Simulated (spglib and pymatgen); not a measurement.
# Li(CeGe)4 structure problem

Space group Pnma (No. 62); a = 7.3865 Å, b = 15.0297 Å, c = 7.9965 Å, α = 90.00°, β = 90.00°, γ = 90.00°

```csv
atom,site,symmetry,x,y,z
Li,4c,.m.,0.1576,0.2500,0.5294
Ce,8d,1,0.0199,0.5975,0.1860
Ce,8d,1,0.3249,0.1281,0.1803
Ge,8d,1,0.1621,0.0358,0.4692
Ge,4c,.m.,0.0125,0.2500,0.0778
Ge,4c,.m.,0.2245,0.7500,0.3644
```

Q: Which reflections appear in the electron diffraction pattern down [011]?

A: one of each Friedel pair, out to 0.45 1/Å (kinematic intensities, thin crystal, no double diffraction; above 0.5 % of the strongest):

```tsv
hkl	g (1/Å)	d (Å)	I (%)
0 1 -1	0.142	7.059	2.8
1 1 -1	0.196	5.104	37
1 -1 1	0.196	5.104	37
200	0.271	3.693	5.5
0 2 -2	0.283	3.530	1.0
2 1 -1	0.306	3.272	100
2 -1 1	0.306	3.272	100
1 2 -2	0.314	3.185	1.5
1 -2 2	0.314	3.185	1.5
2 2 -2	0.392	2.552	72
2 -2 2	0.392	2.552	72
0 3 -3	0.425	2.353	12
3 1 -1	0.430	2.325	10
3 -1 1	0.430	2.325	10
1 3 -3	0.446	2.242	30
1 -3 3	0.446	2.242	30
```

The structure is the DFT-relaxed one (GGA, GGA+U or r2SCAN) of Materials Project entry mp-1197625. (spglib and pymatgen; tolerance 0.01 Å.)
